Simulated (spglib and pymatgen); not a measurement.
# Lu$_{3}$Ga$_{5}$Co: a form to analyse

Lu3Ga5Co: hexagonal, a = 6.7370 Å, b = 6.7370 Å, c = 4.1071 Å, α = 90.00°, β = 90.00°, γ = 120.00°.

### Question
Give the spacings of the planes (-2 3 3) and (321) and the angle between them.

### Answer
d(-2 3 3) = 1.163 Å, d(321) = 1.273 Å, angle between normals 68.2°; both lie in the zone [-3 11 -13].

### Question
Compute d for (2 -2 3) and (-1 3 1) and their interplanar angle.

### Answer
d(2 -2 3) = 1.239 Å, d(-1 3 1) = 1.943 Å, angle between normals 81.6°; both lie in the zone [-11 -5 4].

### Question
Give the spacings of the planes (-2 3 1) and (-2 -1 3) and the angle between them.

### Answer
d(-2 3 1) = 1.943 Å, d(-2 -1 3) = 1.163 Å, angle between normals 70.4°; both lie in the zone [524].

Coordinates from mp-1206831 of the Materials Project (computed, not measured). Analysis: spglib and pymatgen, 0.01 Å.
